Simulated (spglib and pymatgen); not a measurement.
```cif
data_Fe2Mo2O14Sr6
_chemical_formula_sum 'Sr6 Fe2 Mo2 O14'
_space_group_name_H-M_alt 'I4mm'
_space_group_IT_number 107
_space_group_name_Hall 'I 4 -2'
_cell_length_a 4.03661
_cell_length_b 4.03661
_cell_length_c 20.70713
_cell_angle_alpha 90.000
_cell_angle_beta 90.000
_cell_angle_gamma 90.000
loop_
_atom_site_label
_atom_site_type_symbol
_atom_site_symmetry_multiplicity
_atom_site_Wyckoff_symbol
_atom_site_fract_x
_atom_site_fract_y
_atom_site_fract_z
_atom_site_occupancy
Sr1 Sr 2 a 0.00000 0.00000 0.68600 1
Sr2 Sr 2 a 0.00000 0.00000 0.32050 1
Sr3 Sr 2 a 0.00000 0.00000 0.48720 1
Fe1 Fe 2 a 0.00000 0.00000 0.89620 1
Mo1 Mo 2 a 0.00000 0.00000 0.09680 1
O1 O 2 a 0.00000 0.00000 0.80100 1
O2 O 2 a 0.00000 0.00000 0.19270 1
O3 O 4 b 0.00000 0.50000 0.40650 1
O4 O 4 b 0.00000 0.50000 0.09980 1
O5 O 2 a 0.00000 0.00000 0.00700 1
```

Q: Treat the ions as point charges Sr +2, Fe +2, Mo +6, O -2: what are the Madelung potentials and the lattice sum per formula unit?

A: Ewald energy -409.34 eV per Sr3FeMoO7 (-39495 kJ/mol). Potentials: Sr (2a at 0.000, 0.000, 0.686) -12.76 V, Sr (2a at 0.000, 0.000, 0.321) -27.64 V, Sr (2a at 0.000, 0.000, 0.487) -21.08 V, Fe (2a) -38.55 V, Mo (2a) -48.44 V, O (2a at 0.000, 0.000, 0.801) 11.83 V, O (2a at 0.000, 0.000, 0.193) 29.20 V, O (4b at 0.000, 0.500, 0.406) 9.25 V, O (4b at 0.000, 0.500, 0.100) 39.30 V, O (2a at 0.000, 0.000, 0.007) 25.89 V (zero of potential: the cell average). This is the point-charge term alone, without repulsion, polarisation or covalency.

Coordinates from mp-1218421 of the Materials Project (computed, not measured). (spglib and pymatgen; tolerance 0.01 Å.)
